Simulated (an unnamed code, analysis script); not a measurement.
# Linear Ni chain, spacing 2.738 Å: exchange couplings from spin spirals, by hand

Solve by hand for the leading couplings of a linear Ni chain, spacing 2.738 Å from a few spiral energies, and test them on the rest.

Method: LDA, PAW set soft_1, in the unnamed code.

### 1. The starting structure

The cell holds 1 atom: 1 Ni. Cell: a = 12.000 Å, b = 12.000 Å, c = 2.738 Å, α = 90.0°, β = 90.0°, γ = 90.0°. An idealised lattice of chosen spacing, in vacuum. Vacuum lies along a and b. The structure's axis is c.

### 2. One of the runs

File input.yaml:

```yaml
crystal:
  lattice:
    - [12.0, 0.0, 0.0]
    - [0.0, 12.0, 0.0]
    - [0.0, 0.0, 2.738]
  atoms:
    - { symbol: Ni, position: [0.5, 0.5, 0.0], spin: 1.17, spin_axis: [1.0, 0.0, 0.0] }
kpoints:
  mp_grid: { grid: [1, 1, 40] }
hamiltonian:
  xc: lda
  pseudopotentials: { kind: paw, paw: { folder: soft_1 }, xc_functional: pbe }
scf:
  occupations: { method: fermi_dirac, width: 0.1 }
  max_iter: 120
  convergence: { dr2_threshold: 1.0e-08 }
  lower_state_search: "off"
basis:
  ecutwfc: 420.0
magnetization:
  noncollinear: true
  spin_spiral: { q: [0.0, 0.0, 0.5] }
checkpoint:
  read: start
```

Launch:

```sh
$ dft run input.yaml --threads 2 --pin off --max-ram 4096MiB --backend cpu --events-out ev --progress --plain --runs-dir out
```

Numbers of over 12 decimals in the logs are rounded to 6 here.

The log of the run:

```text
Warning: checkpoint.read: spin treatment differs: saved collinear, current noncollinear; the saved charge density seeds this run and the saved magnetisation is carried along the axis that this deck's starting moments share; the saved density holds an absolute magnetisation of 1.2e0 μB; saved orbitals and DFT+U occupations are not carried; the saved PAW projector densities are carried along that axis
[...]
E_nonlocal   = -103.048698
  E_hartree    = 4239.989426
  E_xc         = -105.331273
  E_vxc        = -136.542080  (∫ρ·V_xc dr)
  E_paw        = -1599.538469  (= ΣΔE_a)
  E_vpaw       = -615.676121  (= ΣTr[D̂ρ^β])
  E_aug_tail   = 0.000848  (compensation charges beyond the density's cutoff)
  E_ewald      = 87.268226
  E_core_change = 0.434121  (= ΣΔE_core)
  E_smearing   = -0.260580  (= −TS)
  E_closure    = 0.000000  (closes the sum)
  Σ components = -5769.066133   (vs F -5769.066133, Δ=0.00e0)
[key lines of the parts left out:]
SCF converged after 11 iterations
Magnetization: |M| = 1.0661 μB,  M = (+1.0661, -0.0000, +0.0000) μB
Free energy (F): -5769.066133 eV
Fermi energy:    -4.440758 eV
```

Run time: 27 s. Hardware: 2 threads of Arm Neoverse V2, shared host; peak memory 1.1 GiB.

### 3. The energies

All runs are this input with another q; energies count from q = 0, for the one Ni atom of the cell, with the moments at 90° to the axis. The moment in the atom's sphere stays within 12 % of 1.17 μB.

| q (reciprocal lattice) | E(q) − E(0) (meV) |
| --- | --- |
| (0, 0, 0.05) | 2.32 |
| (0, 0, 0.1) | 9.07 |
| (0, 0, 0.15) | 19.63 |
| (0, 0, 0.2) | 32.96 |
| (0, 0, 0.25) | 47.53 |
| (0, 0, 0.3) | ? |
| (0, 0, 0.35) | 73.61 |
| (0, 0, 0.4) | 82.20 |
| (0, 0, 0.45) | 86.77 |
| (0, 0, 0.5) | 88.30 |

Wanted: the energy at q = (0, 0, 0.3).

### 4. The model

With E = −Σ J_ij e_i·e_j over ordered pairs of unit vectors, a spiral of cone angle θ has e_i·e_j = cos²θ + sin²θ cos(2π q·n) for atoms a lattice vector n apart. So E(q) − E(0) = sin²θ Σ_shells J_s c_s(q), with c_s(q) = Σ_n [1 − cos(2π q·n)] over the vectors of shell s; here sin²θ = 1.

The nearest 2 shells of Ni: 2 atoms at 2.74 Å and 2 atoms at 5.48 Å.

| q | c_1 | c_2 |
| --- | --- | --- |
| (0, 0, 0.05) | 0.098 | 0.382 |
| (0, 0, 0.1) | 0.382 | 1.382 |
| (0, 0, 0.15) | 0.824 | 2.618 |
| (0, 0, 0.2) | 1.382 | 3.618 |
| (0, 0, 0.25) | 2 | 4 |
| (0, 0, 0.3) | 2.618 | 3.618 |
| (0, 0, 0.35) | 3.176 | 2.618 |
| (0, 0, 0.4) | 3.618 | 1.382 |
| (0, 0, 0.45) | 3.902 | 0.382 |
| (0, 0, 0.5) | 4 | 0 |

### 5. Solving for the couplings

2 wavevectors fix 2 couplings:

- 2 J_1 + 4 J_2 = 47.53 meV, at q = (0, 0, 0.25)
- 4 J_1 + 0 J_2 = 88.30 meV, at q = (0, 0, 0.5)

The solution is J_1 = 22.1 meV and J_2 = 0.845 meV. The other points test it:

| q | from the model (meV) | computed (meV) |
| --- | --- | --- |
| (0, 0, 0.05) | 2.48 | 2.32 |
| (0, 0, 0.1) | 9.60 | 9.07 |
| (0, 0, 0.15) | 20.41 | 19.63 |
| (0, 0, 0.2) | 33.56 | 32.96 |
| (0, 0, 0.35) | 72.31 | 73.61 |
| (0, 0, 0.4) | 81.04 | 82.20 |
| (0, 0, 0.45) | 86.46 | 86.77 |

At the withheld point, 2.618 × (22.1) + 3.618 × (0.845) = 60.8 meV.

### 6. An ordering temperature

In mean field, classical unit spins order at k_BT = (2/3) J(q*), where J(q) = J(0) − Σ J_s c_s(q) and q* makes it largest. Here J(0) = 2 × (22.1) + 2 × (0.845) = 45.8 meV. No wavevector on a grid of twelfths raises it, so q* = 0. T = 2 × 45.84 / (3 × 0.08617) = 355 K.

### 7. Results

- predicted at the withheld point: 60.8 meV
- computed there: 61.6 meV
- J_1: 22.1 meV
- J_2: 0.845 meV
- mean-field temperature by hand: 355 K

In words: The model predicts 60.8 meV at the withheld point, and the run gave 61.6 meV, a miss of 0.85 % of the energy range. The points that fix the couplings were chosen among well-conditioned sets, weighing the miss at the visible test points against simple coefficients; there 2 shells miss by up to 1.3 meV, 1.5 % of the range. A least-squares fit of 3 shells to the points with a result, r.m.s. miss 0.15 meV, gives J_1 = 22.4 and J_2 = 0.867 meV and 356 K. In a sheet or chain isotropic couplings give no order above 0 K, so this temperature is only a scale. No spin–orbit coupling is included. Energies are free energies at a smearing of 0.1 eV, and with partly filled levels differences shift, at times strongly, as the smearing goes to zero. The cell was taken as built, with atoms unrelaxed. In doubt: the program's search for lower states was switched off, so a lower magnetic state than those reached may exist.

[Logs and program files are shortened in this print: banners, set-up blocks, solver, clock and traceback lines can be left out without a mark of their own.]

[Logs are printed without paths, hosts, clocks, repeated set-up lines and the standing remarks that a program may print on its own settings, such as how far it seeks lower states.]

[Hosts, paths, dates, database ids (printed as entryN), source tags and the programs' standing remarks are cut or masked in the printed files.]
